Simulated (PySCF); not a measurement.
Gas-phase reaction: c-Si3H6 + 6 H ⇌ 3 SiH4

Computed with PySCF and rigid-rotor harmonic-oscillator thermochemistry at 1 bar. † marks an energy on the PBE0/def2-TZVP geometry and frequencies; other levels use their own. MP2 freezes the core. Open shells (unrestricted): H (multiplicity 2); the rest are closed-shell singlets. c-Si3H6: computed as isolated molecules; such fragments, hydroxides, amides, oligomers or adducts are transient or little studied in the gas. MP2 isn't extrapolated to the basis-set limit.

PBE0/def2-TZVP gives ΔH°(298 K) = -1398 kJ.

**Question.** What do M06-2X/def2-TZVP†, MP2/def2-TZVPP†, PBE0/def2-SVP† give?

**Answer.** M06-2X/def2-TZVP†: -1456 kJ; MP2/def2-TZVPP†: -1410 kJ; PBE0/def2-SVP†: -1389 kJ. For scale, ΔH°(298 K) is -1398 kJ at this level, -1476 kJ at ωB97M-V/def2-TZVP†, and runs from -1981 to -1224 kJ over the 20 levels computed († marks an energy on the PBE0/def2-TZVP geometry).
